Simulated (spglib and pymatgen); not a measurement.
Space group Cmcm (No. 63); a = 4.487 Å, b = 9.341 Å, c = 4.310 Å, α = 90.00°, β = 90.00°, γ = 90.00°

```
atom  site  symmetry       x       y       z
----  ----  --------  ------  ------  ------
Li      4c       m2m  0.0000  0.5819  0.2500
Li      4c       m2m  0.0000  0.2406  0.2500
Ga      4c       m2m  0.0000  0.0774  0.7500
```

Task: Decompose the zone-centre vibrations into irreducible representations and say which are IR or Raman active.

Result: Point group mmm, 6 atoms in the primitive cell, 18 modes. Γ = 3Ag + 3B1g + 3B3g + 3B1u + 3B2u + 3B3u. Acoustic: B1u + B2u + B3u. IR active: 2B1u + 2B2u + 2B3u. Raman active: 3Ag + 3B1g + 3B3g. Silent: none. (Labels as in phonopy's character tables, standard setting.)

Task: Which tensor components does the point group allow?

Result: 
| Property | Result |
|---|---|
| Point group | mmm |
| Centre of inversion | yes |
| Chiral (Sohncke) group | no |
| Spontaneous polarisation | forbidden |
| Dielectric tensor | 3 independent; non-zero ε11, ε22, ε33 |
| Piezoelectric tensor | all zero |
| Elastic tensor | 9 independent; non-zero C11, C12, C13, C22, C23, C33, C44, C55, C66 |

(Cartesian frame: a along x, b in the xy plane; Voigt indices.)

The structure is the DFT-relaxed one (GGA, GGA+U or r2SCAN) of Materials Project entry mp-29210. (spglib and pymatgen; tolerance 0.01 Å.)
